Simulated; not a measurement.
Starting geometry of a relaxation: [Al(Me)2(NH3)]+, multiplicity 1.

```xyz
13

Al     0.0184     0.4236     0.1105
C      1.4690     1.0450    -1.0360
H      2.3974     0.4967    -0.8345
H      1.7400     2.1086    -0.7601
H      1.2598     1.0533    -2.0493
C     -1.4251     0.5520     1.4552
H     -2.1558    -0.2674     1.3566
H     -2.0746     1.4591     1.2688
H     -1.0598     0.6412     2.4520
N     -0.0490    -1.6010    -0.4166
H     -0.6865    -1.7433    -1.1938
H     -0.3377    -2.2242     0.3697
H      0.9038    -1.9436    -0.7225
```
Charge +1, spin multiplicity 1.

Method: PBE0/def2-TZVP, unrestricted.

After 20 energy evaluations the energy has fallen by 8.33 kcal/mol and the intended bonds are there, in a shape that is planar with angles of 109°, 109° and 143°. The end point (C1): very flat minimum (lowest mode 20 cm⁻¹; its symmetry is not resolved).

Final geometry:
```xyz
13

Al     0.0020     0.2674     0.0591
C      1.3727     1.1244    -0.9756
H      2.3690     0.7604    -0.7028
H      1.3662     2.2058    -0.8205
H      1.2482     0.9433    -2.0482
C     -1.3726     0.6092     1.3542
H     -2.3515     0.2542     1.0164
H     -1.4621     1.6782     1.5609
H     -1.1617     0.1090     2.3055
N      0.0036    -1.7018    -0.3708
H     -0.6888    -1.9384    -1.0832
H     -0.2248    -2.2821     0.4367
H      0.8996    -2.0294    -0.7318
```

No other multiplicity that converged ends lower. At the end point <S²> = 0.00. Bonds are judged by distance (1.2 times the sum of covalent radii, 1.32 for bridging hydrogen, 1.5 where pieces are held stiffly; atoms across a flat four-ring of two O, N, S or halogen bridges, and doubly bridged s-block atoms, are not joined).
